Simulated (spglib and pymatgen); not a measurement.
Space group P321 (No. 150); a = 4.9160 Å, b = 4.9160 Å, c = 8.5903 Å, α = 90.00°, β = 90.00°, γ = 120.00°

```json
[
 {"atom": "Rb", "site": "1b", "symmetry": "32.", "x": "0.0000", "y": "0.0000", "z": "0.5000"},
 {"atom": "Fe", "site": "1a", "symmetry": "32.", "x": "0.0000", "y": "0.0000", "z": "0.0000"},
 {"atom": "S", "site": "2d", "symmetry": "3..", "x": "0.3333", "y": "0.6667", "z": "0.2043"},
 {"atom": "O", "site": "6g", "symmetry": "1", "x": "0.0898", "y": "0.3500", "z": "0.1474"},
 {"atom": "O", "site": "2d", "symmetry": "3..", "x": "0.3333", "y": "0.6667", "z": "0.3751"}
]
```

Problem. Which lines does a powder of this crystal give with neutron radiation (λ = 1.5401 Å)?

Solution. Simulated powder pattern, neutron, λ = 1.5401 Å (kinematic, ideal powder, no thermal factors, coherent scattering alone; the 30 strongest lines at most, above 1 %, up to 2θ = 90°):

| 2θ (°) | I/Imax (%) | hkl |
|---|---|---|
| 10.29 | 59 | (0001) |
| 20.84 | 16 | (1 0 -1 0) |
| 23.29 | 100 | (0 1 -1 1)+(1 0 -1 1) |
| 29.51 | 54 | (0 1 -1 2)+(1 0 -1 2) |
| 31.20 | 17 | (0003) |
| 36.51 | 47 | (1 1 -2 0) |
| 38.04 | 34 | (1 1 -2 1) |
| 42.32 | 24 | (1 1 -2 2) |
| 47.36 | 31 | (1 0 -1 4)+(0 1 -1 4) |
| 47.62 | 80 | (0 2 -2 2)+(2 0 -2 2) |
| 48.77 | 52 | (1 1 -2 3) |
| 56.87 | 36 | (1 1 -2 4) |
| 57.81 | 12 | (0 1 -1 5)+(1 0 -1 5) |
| 58.27 | 40 | (1 2 -3 1)+(2 1 -3 1) |
| 61.24 | 42 | (2 0 -2 4)+(0 2 -2 4) |
| 61.47 | 52 | (2 1 -3 2)+(1 2 -3 2) |
| 65.07 | 13 | (0006) |
| 65.73 | 43 | (3 0 -3 0) |
| 66.30 | 12 | (1 1 -2 5) |
| 69.15 | 15 | (0 1 -1 6)+(1 0 -1 6) |
| 73.45 | 28 | (2 1 -3 4)+(1 2 -3 4) |
| 76.99 | 11 | (1 1 -2 6) |
| 77.60 | 26 | (2 2 -4 0) |
| 80.81 | 28 | (2 0 -2 6)+(0 2 -2 6) |
| 81.41 | 12 | (3 1 -4 0) |
| 81.94 | 21 | (1 2 -3 5)+(2 1 -3 5) |
| 82.34 | 63 | (3 1 -4 1)+(1 3 -4 1) |
| 85.12 | 49 | (3 1 -4 2)+(1 3 -4 2) |
| 89.07 | 31 | (1 1 -2 7) |
| 89.73 | 20 | (1 3 -4 3)+(3 1 -4 3) |

Coordinates from mp-1209220 of the Materials Project (computed, not measured). Worked out with spglib and pymatgen to 0.01 Å.
